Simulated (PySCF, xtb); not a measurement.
Series formyl-X, proton added: substituent effects on one reactive site. Isolated molecules, 0 K electronic values unless said otherwise. One relaxed conformer stands for each flexible species; it need not be the lowest. The site is fixed along the series; a substituent can offer a better one. Strings in code marks are SMILES.

Quantity: proton affinity at 298 K, in kJ/mol. Thermal and zero-point terms are GFN2-xTB rigid-rotor harmonic values (xtb).

A: X = mercapto, proton added: `[O+](/[H])=C/S` (O–C–S–H torsion 0°)
B: X = silyl, proton added: `[H]/[O+]=C\[SiH3]`
C: X = siloxy, proton added: `[H]/[O+]=C/O[SiH3]` (O–C–O–Si torsion 0°)
D: X = methyl, proton added: `[H]/[O+]=C\C`
E: X = dimethylamino, proton added: `[H]/[O+]=C/N(C)C` (C–N–C–O torsion 0°)
F: X = vinyl, proton added: `[H]/[O+]=C/C=C` (C–C–C–O torsion 180°)

Question: Put the candidates in order of proton affinity at 298 K, lowest first, for TPSSh-D3(BJ)/def2-TZVP (PySCF).

Answer: A (772.5 kJ/mol), B (783.9 kJ/mol), D (790.5 kJ/mol), C (798.0 kJ/mol), F (826.5 kJ/mol), E (896.3 kJ/mol)
